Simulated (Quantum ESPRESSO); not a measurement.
Field gradients of Cs₂RbYI₆ from PBE PAW (JTH datasets; density from pw.x of a modified build of Quantum ESPRESSO, gradients reconstructed from it by a script), 20 Ha, k-mesh 3×3×3 through Γ:

```xyz
10
Lattice="0.0000 6.5246 6.5246 6.5246 0.0000 6.5246 6.5246 6.5246 0.0000" Properties=species:S:1:pos:R:3 pbc="T T T"
Cs     9.7869     9.7869     9.7869
Cs     3.2623     3.2623     3.2623
Rb     6.5246     6.5246     6.5246
Y      0.0000     0.0000     0.0000
I      3.0279     6.5246     6.5246
I     10.0213     6.5246     6.5246
I      6.5246     3.0279     6.5246
I      6.5246    10.0213     6.5246
I      6.5246     6.5246     3.0279
I      6.5246     6.5246    10.0213
```
Geometry: a computed entry of the Materials Project; it was not checked against measured cells. It is Cs2RbYI6 in Fm-3m; whether this form has been observed was not checked. Stability against distortions was not tested. The run has no spin polarisation.

Vzz is the sum of three terms, each taken along its main axis: the smooth valence density, the ions (nucleus and frozen core) with the augmentation charges of all other spheres, and the all-electron minus smooth density in the atom's own sphere. The split hangs on the datasets.  Cores are frozen. I had no test against all-electron runs. Spin–orbit coupling is left out, a limit on I.

```
site                         smooth valence density  ions and other spheres  own sphere  Vzz (a.u.)
---------------------------  ----------------------  ----------------------  ----------  ----------
I (atoms 5, 6, 7, 8, 9, 10)                  -0.163                   0.179  (withheld)  (withheld)
```

### Question
Fill in the missing entries.

### Answer

- I (atoms 5, 6, 7, 8, 9, 10), own sphere: 1.435
- I (atoms 5, 6, 7, 8, 9, 10), Vzz (a.u.): 1.450
